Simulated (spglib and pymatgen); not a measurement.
Rb$_{3}$SbCl$_{6}$: one structure

Rb₃SbCl₆: cubic, a = 11.4016 Å, b = 11.4016 Å, c = 11.4016 Å, α = 90.00°, β = 90.00°, γ = 90.00°.

Problem. Give the spacings of the planes (-2 3 -1) and (331) and the angle between them.

Solution. d(-2 3 -1) = 3.047 Å, d(331) = 2.616 Å, angle between normals 83.0°; both lie in the zone [6 -1 -15].

Problem. Compute d for (121) and (-2 0 3) and their interplanar angle.

Solution. d(121) = 4.655 Å, d(-2 0 3) = 3.162 Å, angle between normals 83.5°; both lie in the zone [6 -5 4].

Problem. Give the spacings of the planes (3 -1 2) and (120) and the angle between them.

Solution. d(3 -1 2) = 3.047 Å, d(120) = 5.099 Å, angle between normals 83.1°; both lie in the zone [-4 2 7].

Coordinates from mp-1110728 of the Materials Project (computed, not measured). By spglib and pymatgen, symprec 0.01 Å.
